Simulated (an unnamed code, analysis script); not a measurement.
Computed results, one entry a study.

## Cobalt: energy against the total moment

Symmetry: P6_3/mmc, No. 194, hexagonal system. Conventional cell: a = 2.507 Å, b = 2.507 Å, c = 4.070 Å, α = 90.00°, β = 90.00°, γ = 120.00°. Nearest to Co lie 12 Co at 2.50 to 2.51 Å.

- method: PBE, PAW set soft_1; collinear runs at fixed total moment and in a field on the spins (and 4 further levels or steps)
- program: the unnamed code and analysis script 1
- settings of one run: cutoff 420 eV, 18×18×10 k-mesh, Fermi-Dirac occupations, smearing width 0.05 eV
- notes: I·N/2 = 1.8 is over 1, so the state without spin is unstable to a uniform moment. In doubt: the program’s search for lower states was switched off, so a lower magnetic state than those reached may exist.
- state of the free run: ferromagnetic
- net moment of the free run: 3.22 μB
- energy of the free run from the state without spin: -491 meV a cell
- lowest of the fixed moments tried: M = 3.258 μB, -491 meV
- dM/dB between 0 and 300 T: 0.0631 μB a cell per 1000 T

At this level the system is magnetic: the free run keeps 1.69 μB on the largest site. No other order was typed. Among the fixed moments, E(M) falls 491 meV below the state without spin and is lowest near 3.258 μB on this grid.

Wall times in the study that this comes from, which may hold more runs than are used here (unnamed code, Co, 2 atoms, cutoff 420 eV), on shared hosts:

| run | level | k-mesh | hardware | runs | wall time |
| --- | --- | --- | --- | --- | --- |
| SCF | PBE, spin-polarised | 15×15×8 | 2 threads of Arm Neoverse V1 | 1 | 7.2 s |
| SCF, from a saved state | PBE, spin-polarised | 18×18×10 | 2 threads of Arm Neoverse V1 | 1 | 6.5 s |
| SCF | PBE | 18×18×10 | 1 thread of Arm Neoverse V1 | 2 | 5.1 to 6.3 s each |
| SCF | PBE, spin-polarised | 18×18×10 | 1 thread of Arm Neoverse V1 | 13 | 12 to 23 s each |

Each time is that of one step. Some steps read the files of earlier runs, which need not all be listed here.

[Hosts, paths, dates, database ids (printed as entryN), source tags and the programs' standing remarks are cut or masked in the printed files.]
